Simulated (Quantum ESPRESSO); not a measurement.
## Quadrupole interaction in CsKICl (changed cell)

```
CsKClI
1.0
    5.01607     0.00000     0.00000
    0.00000     5.01607     0.00000
    0.00000     0.00000     7.43433
K Cs I Cl
1 1 1 1
Cartesian
  0.00000   0.00000   0.00000
  2.50803   2.50803   3.71716
  2.50803   2.50803   0.00000
  0.00000   0.00000   3.71716
```
The cell was made here from a computed Materials Project entry: strained by -1 % along the unique axis and by +0.5 % across it, atoms relaxed (PBE without dispersion, pw.x of a modified build of Quantum ESPRESSO, symmetry kept). The parent is CsKICl in P4/mmm; whether this form has been observed was not checked. Stability against distortions was not tested.

Principal values are ordered |Vxx| ≤ |Vyy| ≤ |Vzz|, η = (Vxx − Vyy)/Vzz, and C_Q = eQVzz/h is given by its size. Cores are frozen. Against all-electron runs on small test molecules, this scheme's |Vzz| missed by +10 % on K, −3 to −9 % on Cl. Cs, I had no test against all-electron runs. Spin–orbit coupling is left out, a limit on Cs, I. Static lattice: thermal averaging is not included.

Quadrupole moments taken as inputs (sizes, barn, from the tables of PySCF and pymatgen): ³⁹K 0.0585, ¹³³Cs 0.00343, ¹²⁷I 0.696, ³⁵Cl 0.0817.

Question: What do the calculations give at each independent site (field gradients by a PBE PAW density (pw.x of Quantum ESPRESSO, JTH datasets) with the all-electron reconstruction of Petrilli and co-workers, 25 Ha, k-mesh 5×5×3 through Γ)?

Answer: 
```csv
site,site symmetry,Vzz (a.u.),η_Q,∣C_Q∣ (MHz)
K (atom 1),4/mmm,0.090,0.00,1.23 (³⁹K)
Cs (atom 2),4/mmm,0.114,0.00,0.092 (¹³³Cs)
I (atom 3),4/mmm,-0.640,0.00,105 (¹²⁷I)
Cl (atom 4),4/mmm,0.157,0.00,3.02 (³⁵Cl)
```
